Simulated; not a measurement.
# C on Ni(111): change of the work function, part 2 of 2

Aim: the work function of Ni(111) at several coverages of C (fcc site), and the dipole that each adsorbate carries.

Plane-wave DFT, PBE, built-in PAW.

So far, work function, upper face (eV): step 2 (the clean slab) 5.07; step 3 (37 atoms, coverage 0.111 ML, cell 3x3) 5.34.

**4. Adsorbate added, k-mesh 6×6×1, coverage 0.25 ML**

System of this step: Ni16C (C/Ni(111)). The cell holds 17 atoms: 16 Ni and 1 C. Its edges and angles: a = 4.978 Å, b = 4.978 Å, c = 25.539 Å, α = 90.0°, β = 90.0°, γ = 60.0°. Vacuum lies along c.

Another coverage, to see how the dipoles act on each other as their distance changes.

input.yaml

```yaml
crystal:
  lattice:
    - [4.9780317395, 0.0, 0.0]
    - [2.4890158698, 4.3111019473, 0.0]
    - [0.0, 0.0, 25.5389517795]
  atoms:
    - { symbol: Ni, position: [0.0, 0.0, 0.3524028738], spin: 0.7 }
    - { symbol: Ni, position: [0.1666666667, 0.1666666667, 0.4319782989], spin: 0.72 }
    - { symbol: Ni, position: [0.3333333333, 0.3333333333, 0.5112890844], spin: 0.72 }
    - { symbol: Ni, position: [0.0, 0.0, 0.5898036209], spin: 0.7 }
    - { symbol: Ni, position: [0.0, 0.5, 0.3524028738], spin: 0.7 }
    - { symbol: Ni, position: [0.1666666667, 0.6666666667, 0.4319782989], spin: 0.72 }
    - { symbol: Ni, position: [0.3333333333, 0.8333333333, 0.5112890844], spin: 0.72 }
    - { symbol: Ni, position: [0.0, 0.5, 0.5898036209], spin: 0.7 }
    - { symbol: Ni, position: [0.5, 0.0, 0.3524028738], spin: 0.7 }
    - { symbol: Ni, position: [0.6666666667, 0.1666666667, 0.4319782989], spin: 0.72 }
    - { symbol: Ni, position: [0.8333333333, 0.3333333333, 0.5112890844], spin: 0.72 }
    - { symbol: Ni, position: [0.5, 0.0, 0.5898036209], spin: 0.7 }
    - { symbol: Ni, position: [0.5, 0.5, 0.3524028738], spin: 0.7 }
    - { symbol: Ni, position: [0.6666666667, 0.6666666667, 0.4319782989], spin: 0.72 }
    - { symbol: Ni, position: [0.8333333333, 0.8333333333, 0.5112890844], spin: 0.72 }
    - { symbol: Ni, position: [0.5, 0.5, 0.5898036209], spin: 0.7 }
    - { symbol: C, position: [0.1666666667, 0.1666666667, 0.6475971262] }
magnetization:
  spin_polarized: true
kpoints:
  mp_grid: { grid: [6, 6, 1] }
hamiltonian:
  xc: pbe
scf:
  occupations: { method: fermi_dirac, width: 0.1 }
  convergence: { dr2_threshold: 1.0e-08 }
efield:
  axis: 3
  dipole_correction: true
  ramp_position: 0.97
  ramp_width: 0.06
relax:
  f_tol: 0.02
  max_steps: 60
  constraints: [{ sites: [0, 1, 4, 5, 8, 9, 12, 13] }]
output:
  dos: { projected: true, e_range: [-8, 4] }
  write_potential: true
  write_density: true
  volumetric_format: npy
  elf: true
```

Command:

```console
$ dft run input.yaml --threads 4 --pin off --max-ram 16384MiB --backend cpu --events-out ev --progress --plain --runs-dir out
```

The job ended after 7.7 min (4 threads of Arm Neoverse V1, shared host; peak memory 3 GiB).

Step by step:

| step | energy less that of the first step (eV) | largest force component (eV/Å) |
| --- | --- | --- |
| 1 | 0.0000 | 4.3581 |
| 2 | -0.6588 | 3.4566 |
| 3 | -1.2316 | 0.4490 |
| 4 | -1.2614 | 0.2594 |
| 5 | -1.2715 | 0.0369 |
| 6 | -1.2719 | 0.0026 |

Forces are held to the 6 operations that the run works with; a distortion that breaks them can't arise in this run.

The atoms that moved most (Å):

| atom | dx | dy | dz | length |
| --- | --- | --- | --- | --- |
| C17 | 0.000 | 0.000 | -0.405 | 0.405 |
| Ni4 | -0.024 | -0.014 | 0.089 | 0.093 |
| Ni12 | 0.024 | -0.014 | 0.089 | 0.093 |
| Ni8 | 0.000 | 0.028 | 0.089 | 0.093 |
| Ni16 | 0.000 | 0.000 | -0.018 | 0.018 |
| Ni15 | 0.000 | 0.000 | 0.007 | 0.007 |
| Ni7 | 0.000 | -0.002 | -0.006 | 0.006 |
| Ni11 | -0.002 | 0.001 | -0.006 | 0.006 |

The relaxed structure:

```xyz
17
Lattice="4.9780 0.0000 0.0000 2.4890 4.3111 0.0000 0.0000 0.0000 25.5390" Properties=species:S:1:pos:R:3
Ni    0.0000    0.0000    9.0000
Ni    1.2445    0.7185   11.0323
Ni    2.4907    1.4380   13.0521
Ni   -0.0239   -0.0138   15.1520
Ni    1.2445    2.1556    9.0000
Ni    2.4890    2.8741   11.0323
Ni    3.7335    3.5906   13.0521
Ni    1.2445    2.1832   15.1520
Ni    2.4890    0.0000    9.0000
Ni    3.7335    0.7185   11.0323
Ni    4.9763    1.4380   13.0521
Ni    2.5129   -0.0138   15.1520
Ni    3.7335    2.1556    9.0000
Ni    4.9780    2.8741   11.0323
Ni    6.2225    3.5926   13.0650
Ni    3.7335    2.1556   15.0448
C     1.2445    0.7185   16.1339
```

Numbers from this step:

| Quantity | Value |
| --- | --- |
| energy at zero smearing | -93680.1629 eV |
| total moment | 8.606 μB |
| work function, upper face | 5.663 eV |
| work function, lower face | 5.079 eV |
| dipole along the normal | -0.06931 e·Å |
| step between the vacuum levels | 0.5844 eV |

The density of states has structure finer than the step of the table below, so its rows give means over 0.5 eV, whole bins alone (the curve runs from -8 to 1.98 eV). Peaks (eV: height): total -2.11: 55.0, -1.56: 76.0, -1.44: 64.6, -1.11: 52.9, -1.02: 53.5, -0.63: 65.6, -0.57: 60.0; up -2.17: 34.6, -2.08: 35.9, -1.56: 44.8, -1.29: 36.0, -0.84: 41.1, -0.69: 43.9, -0.63: 42.9; down -1.56: 31.3, -1.44: 50.0, -1.32: 30.0, -0.57: 31.2, -0.15: 32.1, -0.03: 34.6, 0.09: 30.9.

Table of density of states by energy, zero at the Fermi level; means over each step; values in states/eV a cell:

| energy (eV) | total | up | down |
| --- | --- | --- | --- |
| -7.5 | 0.968 | 0.486 | 0.481 |
| -7.0 | 1.75 | 0.864 | 0.888 |
| -6.5 | 2.14 | 1.07 | 1.06 |
| -6.0 | 2.46 | 1.24 | 1.23 |
| -5.5 | 2.60 | 1.34 | 1.26 |
| -5.0 | 7.27 | 4.09 | 3.19 |
| -4.5 | 13.1 | 8.00 | 5.08 |
| -4.0 | 20.0 | 11.8 | 8.25 |
| -3.5 | 22.2 | 12.5 | 9.69 |
| -3.0 | 30.1 | 15.5 | 14.6 |
| -2.5 | 33.9 | 20.5 | 13.4 |
| -2.0 | 40.1 | 22.0 | 18.1 |
| -1.5 | 46.2 | 20.5 | 25.8 |
| -1.0 | 45.0 | 26.9 | 18.1 |
| -0.5 | 41.1 | 20.0 | 21.1 |
| 0.0 | 28.5 | 3.94 | 24.6 |
| 0.5 | 10.9 | 3.11 | 7.81 |
| 1.0 | 8.44 | 4.56 | 3.88 |
| 1.5 | 5.23 | 1.49 | 3.74 |

Projected DOS per atom over height of the atomic layer and energy from the Fermi level. Layers: Ni4 Ni4 Ni4 Ni4 C from below.

Ten even steps from '0' (0.01 states/eV) to '9' (3.49 states/eV), each cell a mean:
```
00001
00002
00012
22211
55531
76770
97780
97771
86670
76660
45551
34541
24421
13323
11124
01111
00000
00000
00000
00000
00000
00000
```
Columns: height of the atomic layer (Å) from 9 to 16.1 (not evenly spaced); rows upwards: energy from the Fermi level (eV) from -7.96 to 1.95.

Projected DOS per atom, spin up over height of the atomic layer and energy from the Fermi level. Layers: Ni4 Ni4 Ni4 Ni4 C from below.

Ten even steps from '0' (0.01 states/eV) to '9' (2.00 states/eV), each cell a mean:
```
00001
00002
00002
00012
00111
55760
97780
85660
85450
87760
45540
33441
35421
14322
12123
01011
00000
00000
00000
00000
00000
00000
```
Columns: height of the atomic layer (Å) from 9 to 16.1 (not evenly spaced); rows upwards: energy from the Fermi level (eV) from -7.96 to 1.95.

Projected DOS per atom, spin down over height of the atomic layer and energy from the Fermi level. Layers: Ni4 Ni4 Ni4 Ni4 C from below.

Ten even steps from '_' (0.01 states/eV) to '@' (1.86 states/eV), each cell a mean:
```
________..
________::
..__....::
------....
@@%%%%++__
%%**##**__
**++**##__
@@##****..
##****##__
==++==++__
--==--++__
::======..
..::::::..
..::::::--
__....::==
______....
__________
__________
__________
__________
__________
__________
```
Columns: height of the atomic layer (Å) from 9 to 16.1 (not evenly spaced); rows upwards: energy from the Fermi level (eV) from -7.96 to 1.95.

Site moment by atom:

| atom | site moment (μB) |
| --- | --- |
| Ni1 | 0.714 |
| Ni2 | 0.715 |
| Ni3 | 0.656 |
| Ni4 | 0.122 |
| Ni5 | 0.714 |
| Ni6 | 0.710 |
| Ni7 | 0.656 |
| Ni8 | 0.122 |
| Ni9 | 0.714 |
| Ni10 | 0.710 |
| Ni11 | 0.656 |
| Ni12 | 0.122 |
| Ni13 | 0.713 |
| Ni14 | 0.710 |
| Ni15 | 0.513 |
| Ni16 | 0.605 |
| C17 | -0.016 |

Spin density in the ca plane at fractional y = 0.167, with atoms of Ni and C within 0.2 Å of it.

Values in e/Å³, 7 rows by 16 columns, each cell a mean:
```
0.0 0.0 0.0 0.0 0.0 0.0 0.0 0.0 0.0 0.0 0.0 0.0 0.0 0.0 0.0 0.0
0.0 0.0 0.0 0.4 0.0 0.0 0.0 0.0 0.0 0.0 0.0 0.0 0.0 0.0 0.0 0.0
0.0 0.0 0.0 1.0 0.0 0.0 0.0 0.0 0.0 0.0 0.0 0.0 0.0 0.0 0.0 0.0
0.0 0.0 0.0 0.0 0.0 0.0 0.0 0.0 0.0 0.0 0.0 0.0 0.0 0.0 0.0 0.0
0.0 0.0 0.0 0.0 0.0 0.0 0.0 0.0 0.0 0.0 0.0 0.0 0.0 0.0 0.0 0.0
0.0 0.0 0.0 1.1 0.0 0.0 0.0 0.0 0.0 0.0 0.0 0.0 0.0 0.0 0.0 0.0
0.0 0.0 0.0 0.3 0.0 0.0 0.0 0.0 0.0 0.0 0.0 0.0 0.0 0.0 0.0 0.0
```
Columns run along c (16.0 Å, from fractional 0.30 to 0.93 of the cell), rows up along a (5.0 Å). Atoms in or near the plane, at fractional coordinates: Ni at (0.43, 0.17), Ni at (0.43, 0.67), C at (0.63, 0.17).

ELF in the ca plane at fractional y = 0.167, with atoms of Ni and C within 0.2 Å of it. It is the smooth field of the valence electrons, not physical close to the nuclei.

Values, 7 rows by 16 columns, each cell a mean:
```
0.16 0.21 0.21 0.21 0.22 0.21 0.20 0.20 0.27 0.32 0.06 0.00 0.00 0.00 0.00 0.00
0.23 0.22 0.22 0.34 0.23 0.22 0.23 0.22 0.21 0.08 0.01 0.00 0.00 0.00 0.00 0.00
0.26 0.28 0.24 0.46 0.24 0.26 0.24 0.27 0.25 0.07 0.01 0.00 0.00 0.00 0.00 0.00
0.18 0.20 0.21 0.22 0.22 0.20 0.21 0.20 0.20 0.17 0.03 0.00 0.00 0.00 0.00 0.00
0.18 0.20 0.21 0.22 0.22 0.20 0.20 0.20 0.54 0.62 0.17 0.01 0.00 0.00 0.00 0.00
0.27 0.29 0.24 0.49 0.24 0.27 0.22 0.35 0.45 0.79 0.32 0.02 0.00 0.00 0.00 0.00
0.22 0.21 0.22 0.30 0.22 0.21 0.21 0.25 0.62 0.75 0.25 0.01 0.00 0.00 0.00 0.00
```
Columns run along c (16.0 Å, from fractional 0.30 to 0.93 of the cell), rows up along a (5.0 Å). Atoms in or near the plane, at fractional coordinates: Ni at (0.43, 0.17), Ni at (0.43, 0.67), C at (0.63, 0.17).

Valence density in the ca plane at fractional y = 0.167, with atoms of Ni and C within 0.2 Å of it. It is the smooth field of the valence electrons, not physical close to the nuclei.

Ten steps, logarithmic in the rise over the least value, from '0' (0 e/Å³) to '9' (41 e/Å³), each cell a mean:
```
00123211111111232111232100000000000000000000
00122111111111232111221000000000000000000000
00111111354211111101111000000000000000000000
00011112698411111000110000000000000000000000
00011112698411110000110000000000000000000000
00111111465211111001111000000000000000000000
00122111121111222111221000000000000000000000
00123211111111232111232100000000000000000000
00122111232111221111122211000000000000000000
00011112577311111000122332000000000000000000
00011112799411110000123332100000000000000000
00011112587311111000122332000000000000000000
00112111233111121101122221000000000000000000
```
Columns run along c (16.0 Å, from fractional 0.30 to 0.93 of the cell), rows up along a (5.0 Å). Atoms in or near the plane, at fractional coordinates: Ni at (0.43, 0.17), Ni at (0.43, 0.67), C at (0.63, 0.17).

The relaxation took 6 steps and lowered the energy by 1.3 eV; the largest force on the free atoms ends at 0.0026 eV/Å.

By hand: a sheet of dipoles makes a step −p/(ε₀A) in the electron's potential. With e/ε₀ = 180.95 V·Å, p = -0.06931 e·Å and A = 21.46 Å², that is −180.95 × (-0.06931) / 21.46 = +0.584 eV, and the two vacuum levels of the run differ by +0.584 eV.

The covered face has 5.66 eV, +0.59 eV against the clean one; the bare back face has moved by -0.00 eV, a measure of how thin the slab is.

**5. Adsorbate added, k-mesh 6×6×1, coverage 0.5 ML**

System of this step: Ni8C (C/Ni(111)). The cell holds 18 atoms: 16 Ni and 2 C. Cell: a = 4.978 Å, b = 4.978 Å, c = 25.539 Å, α = 90.0°, β = 90.0°, γ = 60.0°. Vacuum lies along c.

Changes to input.yaml since step 4:

```diff
@@ -23,2 +23,3 @@
     - { symbol: C, position: [0.1666666667, 0.1666666667, 0.6475971262] }
+    - { symbol: C, position: [0.6666666667, 0.1666666667, 0.6475971262] }
 magnetization:
```

The job ended after 17 min (4 threads; peak memory 3.7 GiB).

Step by step:

| step | energy less that of the first step (eV) | largest force component (eV/Å) |
| --- | --- | --- |
| 1 | 0.0000 | 3.2531 |
| 2 | -0.8004 | 2.8223 |
| 3 | -1.8006 | 0.9951 |
| 4 | -1.8871 | 0.1575 |
| 5 | -1.8952 | 0.0365 |
| 6 | -1.8961 | 0.0097 |

The run keeps the 4 symmetry operations that it works with, so distortions that break them were not tested.

The atoms that moved most (Å):

| atom | dx | dy | dz | length |
| --- | --- | --- | --- | --- |
| C18 | 0.000 | 0.038 | -0.318 | 0.321 |
| C17 | 0.000 | 0.038 | -0.318 | 0.321 |
| Ni4 | 0.000 | -0.112 | 0.177 | 0.209 |
| Ni12 | 0.000 | -0.112 | 0.177 | 0.209 |
| Ni16 | 0.000 | -0.075 | 0.039 | 0.084 |
| Ni8 | 0.000 | -0.075 | 0.039 | 0.084 |
| Ni11 | 0.000 | -0.011 | -0.022 | 0.025 |
| Ni3 | 0.000 | -0.011 | -0.022 | 0.025 |

The relaxed structure:

```xyz
18
Lattice="4.9780 0.0000 0.0000 2.4890 4.3111 0.0000 0.0000 0.0000 25.5390" Properties=species:S:1:pos:R:3
Ni    0.0000    0.0000    9.0000
Ni    1.2445    0.7185   11.0323
Ni    2.4890    1.4258   13.0354
Ni    0.0000   -0.1121   15.2398
Ni    1.2445    2.1556    9.0000
Ni    2.4890    2.8741   11.0323
Ni    3.7335    3.5879   13.0702
Ni    1.2445    2.0808   15.1017
Ni    2.4890    0.0000    9.0000
Ni    3.7335    0.7185   11.0323
Ni    4.9780    1.4258   13.0354
Ni    2.4890   -0.1121   15.2398
Ni    3.7335    2.1556    9.0000
Ni    4.9780    2.8741   11.0323
Ni    6.2225    3.5879   13.0702
Ni    3.7335    2.0808   15.1017
C     1.2445    0.7564   16.2205
C     3.7335    0.7564   16.2205
```

The density of states has structure finer than the step of the table below, so its rows give means over 0.5 eV, whole bins alone (the curve runs from -8 to 1.98 eV). Peaks (eV: height): total -2.83: 49.5, -2.05: 61.0, -1.35: 62.5, -1.17: 50.9, -0.75: 61.6, -0.66: 72.0, 0.00: 48.7; up -3.22: 25.3, -2.83: 27.0, -2.05: 37.8, -1.35: 30.3, -1.23: 31.6, -0.84: 34.0, -0.66: 35.9; down -1.59: 28.0, -1.35: 32.2, -0.75: 27.7, -0.66: 36.1, -0.21: 26.9, 0.00: 43.5, 0.18: 25.3.

Table of density of states by energy, zero at the Fermi level; means over each step; values in states/eV a cell:

| energy (eV) | total | up | down |
| --- | --- | --- | --- |
| -7.5 | 0.971 | 0.488 | 0.483 |
| -7.0 | 1.57 | 0.781 | 0.789 |
| -6.5 | 2.34 | 1.18 | 1.16 |
| -6.0 | 4.91 | 2.48 | 2.43 |
| -5.5 | 5.21 | 2.66 | 2.55 |
| -5.0 | 7.89 | 4.46 | 3.43 |
| -4.5 | 12.7 | 7.57 | 5.09 |
| -4.0 | 21.1 | 12.0 | 9.07 |
| -3.5 | 26.1 | 14.3 | 11.8 |
| -3.0 | 30.0 | 16.3 | 13.7 |
| -2.5 | 34.0 | 19.6 | 14.4 |
| -2.0 | 40.8 | 22.7 | 18.1 |
| -1.5 | 43.8 | 19.3 | 24.5 |
| -1.0 | 43.2 | 24.8 | 18.4 |
| -0.5 | 38.4 | 17.9 | 20.5 |
| 0.0 | 27.8 | 4.59 | 23.2 |
| 0.5 | 11.3 | 3.44 | 7.85 |
| 1.0 | 7.75 | 4.05 | 3.71 |
| 1.5 | 7.16 | 2.88 | 4.28 |

The relaxation took 6 steps and lowered the energy by 1.9 eV; the largest force on the free atoms ends at 0.0097 eV/Å.

The covered face has 5.87 eV, +0.80 eV against the clean one; the bare back face has moved by -0.01 eV, a measure of how thin the slab is.

**6. The covered slab, k-mesh 12×12×1, coverage 1 ML**

System of this step: Ni4C (C/Ni(111)). The cell holds 5 atoms: 4 Ni and 1 C. Cell: a = 2.489 Å, b = 2.489 Å, c = 25.539 Å, α = 90.0°, β = 90.0°, γ = 60.0°. Vacuum lies along c.

input.yaml, the sections that differ from step 5:

```yaml
crystal:
  lattice:
    - [2.4890158698, 0.0, 0.0]
    - [1.2445079349, 2.1555509736, 0.0]
    - [0.0, 0.0, 25.5389517795]
  atoms:
    - { symbol: Ni, position: [0.0, 0.0, 0.3524028738], spin: 0.7 }
    - { symbol: Ni, position: [0.3333333333, 0.3333333333, 0.4319782989], spin: 0.72 }
    - { symbol: Ni, position: [0.6666666667, 0.6666666667, 0.5112890844], spin: 0.72 }
    - { symbol: Ni, position: [0.0, 0.0, 0.5898036209], spin: 0.7 }
    - { symbol: C, position: [0.3333333333, 0.3333333333, 0.6475971262] }
kpoints:
  mp_grid: { grid: [12, 12, 1] }
relax:
  f_tol: 0.02
  max_steps: 60
  constraints: [{ sites: [0, 1] }]
output:
  write_potential: true
  write_density: true
  volumetric_format: npy
# magnetization, hamiltonian, scf, efield: as in step 5
```

Elapsed: 84 s, on 4 threads; peak memory 0.56 GiB; 5.3 min of CPU time.

Step by step:

| step | energy less that of the first step (eV) | largest force component (eV/Å) |
| --- | --- | --- |
| 1 | 0.0000 | 2.1523 |
| 2 | -0.1055 | 1.7533 |
| 3 | -0.3054 | 0.4310 |
| 4 | -0.3154 | 0.0729 |
| 5 | -0.3156 | 0.0265 |
| 6 | -0.3157 | 0.0002 |

The run keeps the 6 symmetry operations that it works with, so distortions that break them were not tested.

The atoms that moved most (Å):

| atom | dx | dy | dz | length |
| --- | --- | --- | --- | --- |
| C5 | 0.000 | 0.000 | -0.163 | 0.163 |
| Ni4 | 0.000 | 0.000 | 0.151 | 0.151 |
| Ni3 | 0.000 | 0.000 | -0.005 | 0.005 |

Final coordinates:

```xyz
5
Lattice="2.4890 0.0000 0.0000 1.2445 2.1556 0.0000 0.0000 0.0000 25.5390" Properties=species:S:1:pos:R:3
Ni    0.0000    0.0000    9.0000
Ni    1.2445    0.7185   11.0323
Ni    2.4890    1.4370   13.0523
Ni    0.0000    0.0000   15.2137
C     1.2445    0.7185   16.3762
```

The relaxation took 6 steps and lowered the energy by 0.32 eV; the largest force on the free atoms ends at 1.7e-4 eV/Å.

The covered face has 6.37 eV, +1.30 eV against the clean one; the bare back face has moved by -0.01 eV, a measure of how thin the slab is.

**7. Work function against coverage**

This step: plane-wave DFT, PBE, built-in PAW; work function against coverage.

The runs are now put side by side.

This step gave:

```
work function of the clean face     : 5.072 eV
largest change of the work function : 1.302 eV
```

The work function of the covered face by coverage:

| coverage (adsorbates/nm²) | work function of the covered face (eV) |
| --- | --- |
| 0.00 | 5.07 |
| 2.07 | 5.34 |
| 4.66 | 5.66 |
| 9.32 | 5.87 |
| 18.64 | 6.37 |

The dipole per adsorbate comes from the change of the cell's dipole. Coverage, by row:

| coverage (1/nm²) | coverage (ML) | work function (eV) | change (eV) | dipole per adsorbate, positive end outwards (debye) | mean height of the added atoms over the highest substrate atom (Å) |
| --- | --- | --- | --- | --- | --- |
| 2.071 | 0.1111 | 5.338 | 0.2662 | -0.343 | 0.9552 |
| 4.66 | 0.25 | 5.663 | 0.591 | -0.339 | 0.9819 |
| 9.319 | 0.5 | 5.867 | 0.7954 | -0.228 | 0.9806 |
| 18.64 | 1 | 6.374 | 1.302 | -0.186 | 1.163 |

**8. Outcome**

```yaml
work_function_of_the_clean_face: 5.07 eV
work_function_at_0p11_ml: 5.34 eV
work_function_at_0p25_ml: 5.66 eV
work_function_at_0p5_ml: 5.87 eV
work_function_at_1_ml: 6.37 eV
dipole_per_adsorbate_at_0p11_ml_positive_end_outwards: -0.34 D
```

C raises the work function of Ni(111) at the lowest coverage, by 0.27 eV: the adsorbate layer has its negative end outwards. The dipole per adsorbate falls from 0.34 to 0.19 D as the layer fills. Neighbouring dipoles depolarise each other, and heights and bonding change with coverage too. The slab has 4 layers, at the tabulated experimental lattice constant, one starting site was run, and quantum-size effects of a slab this thin can reach one or two tenths of an eV. The magnetic order is the one reached from the typed start; other orders were not compared.

[Logs are printed without paths, hosts, clocks, repeated set-up lines and the standing remarks that a program may print on its own settings, such as how far it seeks lower states.]

[Hosts, paths, dates, database ids (printed as entryN), source tags and the programs' standing remarks are cut or masked in the printed files.]

[Maps of the electrostatic potential energy from the program leave out the sawtooth potential of an applied field or a dipole correction, so their vacuum need not be flat; planar profiles and work functions include it.]
